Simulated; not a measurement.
Substrate model: wurtzite AlN(10-10), 3x2 cell, 3 double layers, lowest double layer fixed; cell 9.3 x 10.0 Å; about 6 Å thick over the host's atoms, 24 atoms held. All values below come from PBE-D3(BJ) (plane waves to 420 eV, PAW). Sampling: 1x1x1 k points. The slab states are spin-polarised. No spin-orbit coupling. A thicker slab, a larger cell or a denser mesh can move such energies by a tenth of an eV or more. Electronic energies at 0 K: ends relaxed, saddle points by climbing-image NEB or a search from the band's top, no zero-point energy. The saddle order is not shown. The ends were relaxed from one prepared geometry each.

Structure at the top of the path for: In adatom hops by one surface period along a (3.1 Å).

```
CELL_PARAMETERS angstrom
      9.32820     0.00000     0.00000
      0.00000     9.95720     0.00000
      0.00000     0.00000    20.00000
ATOMIC_POSITIONS crystal
  N  0.00051 0.18716 0.36088
  Al 0.00051 0.01018 0.35092
  Al 0.16806 0.24328 0.32261
  N  0.16768 0.43567 0.31846
  Al 0.16838 0.99754 0.22701
  N  0.16716 0.18811 0.22827
  Al 0.00051 0.24707 0.18644
  N  0.00051 0.43830 0.18360
  Al 0.00051 0.99485 0.08885
  N  0.00051 0.18549 0.09352
  Al 0.16718 0.26063 0.06186
  N  0.16718 0.43680 0.05000
  N  0.00051 0.68563 0.36235
  Al 0.00051 0.50926 0.34986
  Al 0.16711 0.74614 0.32395
  N  0.16931 0.93583 0.32054
  Al 0.16717 0.49759 0.22545
  N  0.16803 0.68831 0.22949
  Al 0.00051 0.74833 0.18711
  N  0.00051 0.93839 0.18458
  Al 0.00051 0.49485 0.08885
  N  0.00051 0.68549 0.09352
  Al 0.16718 0.76063 0.06186
  N  0.16718 0.93680 0.05000
  N  0.33481 0.18651 0.36027
  Al 0.33914 0.00718 0.35612
  Al 0.50051 0.24309 0.32150
  N  0.50051 0.43507 0.31672
  Al 0.50051 0.99948 0.22461
  N  0.50051 0.18943 0.22703
  Al 0.33315 0.24746 0.18605
  N  0.33295 0.43798 0.18305
  Al 0.33385 0.99485 0.08885
  N  0.33384 0.18549 0.09352
  Al 0.50051 0.26063 0.06186
  N  0.50051 0.43680 0.05000
  N  0.33852 0.68611 0.36165
  Al 0.33513 0.50731 0.34966
  Al 0.50050 0.74651 0.31616
  N  0.50050 0.93557 0.31423
  Al 0.50051 0.49576 0.22406
  N  0.50051 0.68627 0.22597
  Al 0.33279 0.74867 0.18556
  N  0.33331 0.93835 0.18295
  Al 0.33385 0.49485 0.08885
  N  0.33384 0.68549 0.09352
  Al 0.50051 0.76063 0.06186
  N  0.50051 0.93680 0.05000
  N  0.66621 0.18648 0.36026
  Al 0.66189 0.00716 0.35610
  Al 0.83295 0.24328 0.32261
  N  0.83333 0.43568 0.31847
  Al 0.83264 0.99754 0.22701
  N  0.83386 0.18812 0.22827
  Al 0.66787 0.24747 0.18605
  N  0.66807 0.43799 0.18306
  Al 0.66718 0.99485 0.08885
  N  0.66718 0.18549 0.09352
  Al 0.83384 0.26063 0.06186
  N  0.83384 0.43680 0.05000
  N  0.66248 0.68614 0.36165
  Al 0.66588 0.50733 0.34966
  Al 0.83391 0.74612 0.32394
  N  0.83173 0.93582 0.32053
  Al 0.83385 0.49757 0.22545
  N  0.83299 0.68831 0.22950
  Al 0.66822 0.74866 0.18556
  N  0.66771 0.93835 0.18295
  Al 0.66718 0.49485 0.08885
  N  0.66718 0.68549 0.09352
  Al 0.83384 0.76063 0.06186
  N  0.83384 0.93680 0.05000
  In 0.50034 0.74915 0.46719
```

```yaml
forward_barrier: 0.15 eV
backward_barrier: 0.15 eV
path_length: 3.28 Å
band_iterations: 5
movable_images: 5
Barrier without the D3 term at these geometries: 0.15 eV
Highest plain CHGNet energy over the start along the first path, which was laid between the DFT ends: 0.00 eV
cost_of_this_run: around 40 core-minutes (rough)
```

The cell's magnetic moment is 1.0 μB at the start and 1.0 μB at the end. The end is a site of the same kind as the start; an exactly equivalent site would give a reaction energy of zero.
